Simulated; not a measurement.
**What each level gives and costs: Rb3TlF6 (P1, 10 atoms in the cell)**

Cell: a = 6.7179 Å, b = 6.7179 Å, c = 6.7179 Å, α = 60.00°, β = 60.00°, γ = 60.00°.

Program: an electronic-structure code, default PAW files made with PBE; each row names its functional.

Base settings: basis.ecutwfc = 420 eV; kpoints.mp_grid.grid = 2 2 2; hamiltonian.xc = pbe0; hamiltonian.pseudopotentials = {kind: paw} (the program's default PAW files); scf.occupations.method = fixed.

Differences are taken from PBE0, a reference of convenience: it is no measurement, and no ranking of the functionals follows.

Core times come from one kind of shared machine and are given to one figure; runs under 30 s give none.

The starting cell comes from a database of computed structures (which also holds hypothetical and non-ambient phases and stackings), without a prior relaxation at this level. Its atoms were displaced at random from the sites of space group no. 225. Spin-orbit coupling is off. In the base run, forces exceed 1 eV/Å.

| level | gap on the mesh less reference (eV) | largest difference in the force on any atom (eV/Å) | core time / reference (rough) |
|---|---|---|---|
| PBEsol | -2.632 | 0.290 | – |
| HSE06 | -0.771 | 0.003 | 1 |
| PBE0 | 0.000 | 0.000 | 1 |

PBEsol ran in under 30 s, against roughly 200 s for PBE0.

Keys are those of the program.
